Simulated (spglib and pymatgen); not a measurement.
An unreduced description of a crystal follows.

```cif
data_HTa2
_chemical_formula_sum 'H1 Ta2'
_space_group_name_H-M_alt 'P 1'
_space_group_IT_number 1
_cell_length_a 2.92985
_cell_length_b 2.92984
_cell_length_c 5.87234
_cell_angle_alpha 69.873
_cell_angle_beta 110.127
_cell_angle_gamma 71.922
loop_
_space_group_symop_operation_xyz
  'x, y, z'
loop_
_atom_site_label
_atom_site_type_symbol
_atom_site_fract_x
_atom_site_fract_y
_atom_site_fract_z
_atom_site_occupancy
H1 H 0.91095 0.08194 0.89902 1
Ta1 Ta 0.67552 0.81737 0.16359 1
Ta2 Ta 0.64638 0.84651 0.63445 1
```

**Question.** Find the space group, the conventional cell and the occupied Wyckoff positions.

**Answer.** Orthorhombic, point group 222, Pearson symbol oS6; the primitive cell holds 3 atoms. Sites, in one of the equivalent choices of origin:

Space group C222 (No. 21); a = 3.441 Å, b = 4.743 Å, c = 4.759 Å, α = 90.00°, β = 90.00°, γ = 90.00°

```
atom  site  symmetry       x       y       z
----  ----  --------  ------  ------  ------
Ta      4k       ..2  0.2500  0.2500  0.2646
H       2a       222  0.0000  0.0000  0.0000
```

The structure is the DFT-relaxed one (GGA, GGA+U or r2SCAN) of Materials Project entry mp-24082. (spglib and pymatgen; tolerance 0.01 Å.)
